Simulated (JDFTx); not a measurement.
System: BaHg(100) (Pm-3m bulk; lattice of mp-2197, not re-optimised at this level), 1x1 cell of 3 atoms in 3 planes (Hg outermost, slab composition BaHg2), area 17.46 Å² a face, 4.2 Å between the outermost planes in a cell 20.2 Å high; k mesh 6×6×1, Fermi width 0.01 Ha, no spin polarisation. Whether this polymorph is the ambient one wasn't checked.

All numbers are PBE, GBRV ultrasoft potentials, plane waves to 20/100 Ha results from a modified build of JDFTx, not measurements. Vacuum. The outer atoms relax from bulk positions, keeping the cell's symmetry; the lattice is not PBE's own optimum in this code, and that strain can shift the moves by a few hundredths of an ångström. Input:

```
lattice \
  7.8967119405 0.0000000000 0.0000000000 \
  0.0000000000 7.8967119405 0.0000000000 \
  0.0000000000 0.0000000000 38.1724677174
coords-type Lattice
ion Ba 0.0000000000 0.0000000000 0.0000000000 0
ion Hg 0.5000000000 0.5000000000 -0.1034346530 1
ion Hg 0.5000000000 0.5000000000 0.1034346530 1
ion-species pseudo/ba_pbe_v1.upf
ion-species pseudo/hg_pbe_v1.upf
elec-cutoff 20 100
elec-ex-corr gga-PBE
coulomb-interaction Slab 001
coulomb-truncation-embed 0 0 0
kpoint-folding 6 6 1
elec-smearing Fermi 0.01
lcao-params 10
elec-n-bands 26
electronic-scf nIterations 100 energyDiffThreshold 1e-07
ionic-minimize nIterations 10 energyDiffThreshold 1e-5 knormThreshold 4e-4
dump-name vac.$VAR
dump End State Ecomponents EigStats BandEigs Forces ElecDensity IonicPositions Fillings Kpoints Dtot
```

Task: How far do the free atoms of the upper face move along the normal, and how much energy is released?

Result: Hg (atom 3) -0.13 Å (positive: outward). The free energy falls by 0.025 eV per cell, 11 mJ/m².
